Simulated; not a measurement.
# Input and output of a self-consistent single point for Cs3Sb (P6/mmm, 4 atoms in the cell) (unnamed code)

Level of theory: PBEsol, default PAW files made with PBE (plane waves; the unnamed code).

Input:

Input for a build of the unnamed code from before 0.2:
```yaml
crystal:
  lattice:
    - [6.875793, 0.000000, 0.000000]
    - [-3.437897, 5.954611, 0.000000]
    - [0.000000, 0.000000, 7.281656]
  atoms:
    - { symbol: Cs, position: [0.000000, 0.000000, 0.500000] }
    - { symbol: Cs, position: [0.333333, 0.666667, 0.000000] }
    - { symbol: Cs, position: [0.666667, 0.333333, 0.000000] }
    - { symbol: Sb, position: [0.000000, 0.000000, 0.000000] }
basis:
  ecutwfc: 420.0 eV
kpoints:
  mp_grid: { grid: [3, 3, 3] }
hamiltonian:
  xc: pbesol
  pseudopotentials: { kind: paw }
scf:
  occupations: { method: fermi_dirac, width: 0.136 eV }
output:
  forces: true
  eigenvalues: true
  stress: true
```

Output (repeated stretches shortened):

```
WARN the atoms were moved onto the symmetric positions of the space group found under crystal.symmetry.tolerance 1.0e-5 (fractional …
WARN dft: RAYON_NUM_THREADS=1 ignored (pool sized by the plan → 1); use --threads N
scf.n_bands auto-derived: 27 (N_el = 42.0; filled up to band 21; 26 by the electrons, moments and atoms)
Pseudopotentials: kind: paw
Pseudopotential: Cs, paw, valence charge 9
Pseudopotential: Sb, paw, valence charge 15
Crystal: 4 atoms, lattice volume = 298.130 Å³
Basis set: ecut = 420 eV, 5797 PW (Γ), exchange–correlation on 96×96×100 points (8 copies of the dense FFT grid, shifted against one another)
Bands: 27, of which v1, the nominal top of the filled ones, is band 21 counted from 1 (20 counted from 0)
Symmetry: 24 space group operations
Space group: P6/mmm (ITA 191), of the structure as read, at distance tolerance 6.7e-5 Å
k-points: 6 of 27
PAW frozen core: Cs, regenerated for the run's functional, and the local potential with it
PAW frozen core: Sb, regenerated for the run's functional, and the local potential with it
Initial density: superposition of atomic densities (neutral atoms: chi_scale 0, normalization atom), corrected by the library's trained network
Initial wavefunctions: pseudopotential atomic-orbital guess
Eigensolver: davidson
Functional: x = pbesol(κ = 0.804, μ = 0.12345679012345678), c = pbesol(β = 0.046)
SCF iter   1: F=—  HF=-23166.717556 eV  |F-HF|=—  |Δ(HF+E_count)|=         —  Δρ=2.85e-3  dr2=7.93e-2  ethr=1.77e-3  ⟨swp⟩=10.5  Hψ=865  notcnv=0
all-band conjugate gradients solve this SCF's bands
preconditioner: auto → LDOS
SCF iter   2: F=—  HF=-23166.704008 eV  |F-HF|=—  |Δ(HF+E_count)|=   1.35e-2  Δρ=5.88e-4  dr2=1.51e-3  ethr=1.89e-4  ⟨swp⟩=2.2  Hψ=243  notcnv=0
SCF iter   3: F=—  HF=-23166.703923 eV  |F-HF|=—  |Δ(HF+E_count)|=   8.52e-5  Δρ=2.66e-4  dr2=3.12e-4  ethr=3.60e-6  ⟨swp⟩=2.0  Hψ=298  notcnv=0
SCF iter   4: F=—  HF=-23166.703818 eV  |F-HF|=—  |Δ(HF+E_count)|=   1.04e-4  Δρ=5.49e-5  dr2=2.14e-5  ethr=7.42e-7  ⟨swp⟩=2.0  Hψ=291  notcnv=0
SCF iter   5: F=—  HF=-23166.703740 eV  |F-HF|=—  |Δ(HF+E_count)|=   7.84e-5  Δρ=1.86e-5  dr2=1.97e-6  ethr=5.09e-8  ⟨swp⟩=2.0  Hψ=298  notcnv=0
SCF iter   6: F=—  HF=-23166.703741 eV  |F-HF|=—  |Δ(HF+E_count)|=   1.03e-6  Δρ=5.25e-6  dr2=4.53e-7  ethr=4.69e-9  ⟨swp⟩=2.2  Hψ=299  notcnv=0
SCF iter   7: F=-23166.703741 eV  HF=-23166.703741 eV  |F-HF|=7.28e-9  |Δ(HF+E_count)|=   1.15e-7  Δρ=1.74e-6  dr2=2.68e-8  ethr=2.38e-10  ⟨swp⟩=6.5  Hψ=879  notcnv=0
SCF 1 converged in 7 iterations: F = -23166.703741 eV  dr2 = 2.68e-8
SCF converged after 7 iterations
Free energy (F): -23166.703741 eV
Harris-Foulkes:  -23166.703741 eV  (|F-HF|=7.28e-9)
Internal energy: -23166.583657 eV  (E = F + TS)
E sigma→0 (E₀):  -23166.643699 eV
Entropy (-TS):   -0.120084 eV (-30.021 meV/atom)
Fermi energy:    3.510904 eV
--- Per-component energies (eV) ---
  E_band       = -462.560986
  E_kinetic    = 634.536091
  E_local      = -3804.039197  (includes V_loc(G=0)·N_el)
  E_nonlocal   = 458.166718
  E_hartree    = 1641.889735
  E_xc         = -654.726966
  E_vxc        = -473.992265  (∫ρ·V_xc dr)
  E_paw        = -19451.091235  (= ΣΔE_a)
  E_vpaw       = -561.006799  (= ΣTr[D̂ρ^β])
  E_aug_tail   = -0.000006  (compensation charges beyond the density's cutoff)
  E_ewald      = -1992.083135
  E_core_change = 0.764337  (= ΣΔE_core)
  E_smearing   = -0.120084  (= −TS)
  E_closure    = 0.000000  (closes the sum)
  Σ components = -23166.703741   (vs F -23166.703741, Δ=0.00e0)
--- Forces (eV/Å), atoms counted from 1 ---
  atom   1  Cs     0.00000000     0.00000000     0.00000000
   [... zero for the other atoms too ...]
  max |Σ_I F_I| component: 1.39e-17 eV/Å
--- Stress (GPa, compression-positive) ---
       -0.352752       0.000000       0.000000
       -0.000000      -0.352752       0.000000
        0.000000       0.000000       0.431218
  P = ⅓ Tr σ = -0.0914 GPa (-0.914 kbar)
  The stress holds the Pulay correction. Without it, at fixed plane waves, as pw.x and ABINIT print it: P = -0.0947 GPa
--- Band table (eV; the first three rows and the last of 6) ---
  k-point 0: bands = ["-23.9287", "-23.9061", "-23.9061", "-23.8712", "-23.8712", "-19.6393", "-19.4867", "-19.4827", "-6.7084", "-6.7084", "-6.6040", "-6.4008", "-6.4008", "-6.3644", "-6.1909", "-6.0284", "-6.0284", "-4.1883", "2.8641", "2.8641", [...]
  k-point 1: bands = ["-23.9286", "-23.9061", "-23.9061", "-23.8713", "-23.8713", "-19.6391", "-19.4867", "-19.4832", "-6.7082", "-6.7082", "-6.5964", "-6.3962", "-6.3962", "-6.3660", "-6.2997", "-6.0326", "-6.0326", "-3.9513", "2.5174", "2.7779", [...]
  k-point 2: bands = ["-23.9287", "-23.9061", "-23.9061", "-23.8713", "-23.8712", "-19.6075", "-19.5194", "-19.4827", "-6.7771", "-6.6590", "-6.5472", "-6.4132", "-6.4002", "-6.3928", "-6.2014", "-6.1651", "-5.9552", "-4.0301", "2.4383", "3.0012", [...]
  k-point 5: bands = ["-23.9285", "-23.9061", "-23.9061", "-23.8713", "-23.8713", "-19.5637", "-19.5637", "-19.4831", "-6.9209", "-6.4996", "-6.4996", "-6.4023", "-6.4023", "-6.3627", "-6.3627", "-6.2545", "-5.8911", "-3.7898", "2.5351", "2.7719", [...]
```

The run converged in 7 iterations.

The starting cell was generated: these elements placed on a structure prototype, without a prior relaxation; it need not be a known phase or ordering of this composition. Spin-orbit coupling is off. The unnamed code's pressure includes its estimate of the finite-basis (Pulay) stress. A gap is left out here, as mesh or smearing make it unsure.
